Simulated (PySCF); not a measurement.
Gas-phase reaction: 2 BH₃ + B = 3 BH₂

Energies from PySCF, thermal terms from the rigid-rotor harmonic-oscillator model, ideal gas at 1 bar. Table values come from the NASA 1993 polynomials. After a fit of one offset per element over all species, the range-separated, M06-2X, PBE0/def2-QZVP and CCSD(T)/def2-TZVPP enthalpies, where run, lie to one side of the table for BH₂ (+121 kJ/mol): a fault of the table's entry, another state or a shared error of the levels is possible; this was not checked at source. S°(298 K) at PBE0/def2-TZVP differs from the NASA 1993 table for BH₂ (+14 J/mol/K); whether the harmonic model or the table's entry is off was not settled. † marks an energy on the PBE0/def2-TZVP geometry and frequencies; other levels use their own. MP2 and CCSD(T) freeze the core. Open shells (unrestricted): B (multiplicity 2, electronic degeneracy 6), BH₂ (multiplicity 2); the rest are closed-shell singlets. Spin-orbit splitting is ignored; it lowers the true energy and changes the entropy of B. B3LYP is the form with VWN-RPA correlation. For this reaction the table lies outside the span of B3LYP, CCSD(T), M06-2X, MP2, PBE0, r2SCAN, ωB97M-V, ωB97X-V in their largest bases here; which side is off was not settled. MP2 isn't extrapolated to the basis-set limit; its ΔH°(298 K) is 162.4 kJ in def2-SVP and 175.8 kJ in def2-TZVPP. CCSD(T) isn't extrapolated to the basis-set limit; its ΔH°(298 K) is 191.6 kJ in def2-SVP and 200.4 kJ in def2-TZVPP. The harmonic model lacks anharmonicity and excited electronic states, which grow with temperature; levels with a mode under 35 cm⁻¹ are left out. The table's entry may be an old estimate for BH₃, BH₂ (not checked at source).

```csv
level,"ΔH°(298 K), kJ",minus table,"ΔG°(2000 K), kJ"
table,-170.9,-,-221.2
B3LYP/def2-TZVP†,172.3,343.2,64.5
BLYP/def2-TZVP†,170.2,341.1,62.4
CCSD(T)/def2-SVP†,191.6,362.5,83.8
CCSD(T)/def2-TZVPP†,200.4,371.3,92.6
HF/def2-TZVP†,114.7,285.6,6.9
M06-2X/def2-TZVP†,173.4,344.3,65.6
MP2/def2-TZVPP†,175.8,346.7,68.0
PBE/def2-SVP,149.5,320.4,41.9
PBE0/def2-SVP†,148.6,319.5,40.8
ωB97M-V/def2-TZVP†,201.4,372.3,93.6
ωB97X-V/def2-TZVP†,194.2,365.1,86.4
```
